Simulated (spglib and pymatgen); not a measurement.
## Zr4Ru2N: one structure

Space group Fd-3m, origin choice 1 (No. 227); a = b = c = 12.4408 Å, α = β = γ = 90.00°

| atom | site | symmetry | x | y | z |
|---|---|---|---|---|---|
| Zr | 16c | .-3m | 0.1250 | 0.1250 | 0.1250 |
| Zr | 48f | 2.mm | 0.0000 | 0.0000 | 0.3158 |
| Ru | 32e | .3m | 0.3370 | 0.3370 | 0.3370 |
| N | 16d | .-3m | 0.6250 | 0.6250 | 0.6250 |

Q: List the spots of the zero-order Laue zone for the beam along [001].

A: one of each Friedel pair, out to 0.45 1/Å (kinematic intensities, thin crystal, no double diffraction; above 0.5 % of the strongest):

```json
[
 {"hkl": "400", "g (1/Å)": "0.322", "d (Å)": "3.110", "I (%)": "5.5"},
 {"hkl": "040", "g (1/Å)": "0.322", "d (Å)": "3.110", "I (%)": "5.5"},
 {"hkl": "440", "g (1/Å)": "0.455", "d (Å)": "2.199", "I (%)": "100"},
 {"hkl": "4 -4 0", "g (1/Å)": "0.455", "d (Å)": "2.199", "I (%)": "100"}
]
```

The structure is the DFT-relaxed one (GGA, GGA+U or r2SCAN) of Materials Project entry mp-1193127. Analysis: spglib and pymatgen, 0.01 Å.
